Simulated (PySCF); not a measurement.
Gas-phase reaction: 4 SnCl2 + 3 H2 → 2 SnH3Cl + 2 SnCl3

Energies from PySCF (xtb for GFN2), thermal terms from the rigid-rotor harmonic-oscillator model, ideal gas at 1 bar. † marks an energy on the PBE0/def2-TZVP geometry and frequencies; other levels use their own. Open shells (unrestricted): SnCl3 (multiplicity 2); the rest are closed-shell singlets. GFN2 has no spin-polarisation term. B3LYP is the form with VWN-RPA correlation. Sn: scalar-relativistic def2 core potential, no spin-orbit coupling. SnH3Cl, SnCl3: computed as isolated molecules; such fragments, hydroxides, amides, oligomers or adducts are transient or little studied in the gas. The harmonic model lacks anharmonicity and excited electronic states, which grow with temperature; levels with a mode under 35 cm⁻¹ are left out. Soft modes under 120 cm⁻¹ make the harmonic entropy rough for SnCl2, SnCl3.

ΔH° and ΔS° at 298 K: B3LYP/def2-TZVP† 340 kJ, -360 J/K; GFN2-xTB 529 kJ, -340 J/K; HF/def2-TZVP† 187 kJ, -360 J/K.

Task: With the heat capacities included, give log10 K (1 bar) at 500, 800, 1200, 1600, 1800 K from B3LYP/def2-TZVP†, GFN2-xTB, HF/def2-TZVP†.

Result: 
```json
[
 {"T (K)": "500", "B3LYP/def2-TZVP†": "-54.5", "GFN2-xTB": "-73.1", "HF/def2-TZVP†": "-38.5"},
 {"T (K)": "800", "B3LYP/def2-TZVP†": "-41.2", "GFN2-xTB": "-52.4", "HF/def2-TZVP†": "-31.2"},
 {"T (K)": "1200", "B3LYP/def2-TZVP†": "-33.7", "GFN2-xTB": "-40.6", "HF/def2-TZVP†": "-27.0"},
 {"T (K)": "1600", "B3LYP/def2-TZVP†": "-29.8", "GFN2-xTB": "-34.6", "HF/def2-TZVP†": "-24.8"},
 {"T (K)": "1800", "B3LYP/def2-TZVP†": "-28.4", "GFN2-xTB": "-32.5", "HF/def2-TZVP†": "-24.0"}
]
```
